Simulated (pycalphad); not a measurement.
## Phase fractions of Al-2.99Ta (at.%)

CALPHAD calculation (pycalphad, COST 507 light-alloy database (1999)), 1 atm. The database dates from 1999; later assessments differ in places, in temperatures and in the compounds included. Amounts are mole fractions of atoms. Diffusion is slow at the low end, where real alloys seldom reach equilibrium.

| T (°C) | liquid | AL3M_D022 | fcc |
|---|---|---|---|
| 1377 | 1.000 | - | - |
| 1327 | 0.987 | 0.013 | - |
| 1277 | 0.956 | 0.044 | - |
| 1227 | 0.934 | 0.066 | - |
| 1177 | 0.918 | 0.082 | - |
| 1127 | 0.907 | 0.093 | - |
| 1077 | 0.899 | 0.101 | - |
| 1027 | 0.893 | 0.107 | - |
| 977 | 0.889 | 0.111 | - |
| 927 | 0.886 | 0.114 | - |
| 877 | 0.884 | 0.116 | - |
| 827 | 0.882 | 0.118 | - |
| 777 | 0.882 | 0.118 | - |
| 727 | 0.881 | 0.119 | - |
| 677 | 0.881 | 0.119 | - |
| 627 | - | 0.117 | 0.883 |
| 577 | - | 0.118 | 0.882 |
| 527 | - | 0.118 | 0.882 |
| 477 | - | 0.119 | 0.881 |
| 427 | - | 0.119 | 0.881 |
| 377 | - | 0.119 | 0.881 |
| 327 | - | 0.119 | 0.881 |
| 277 | - | 0.120 | 0.880 |
| 227 | - | 0.120 | 0.880 |

Database names, with the compositions (at.%) that they take in these runs: AL3M_D022: Al 75 Ta 25.
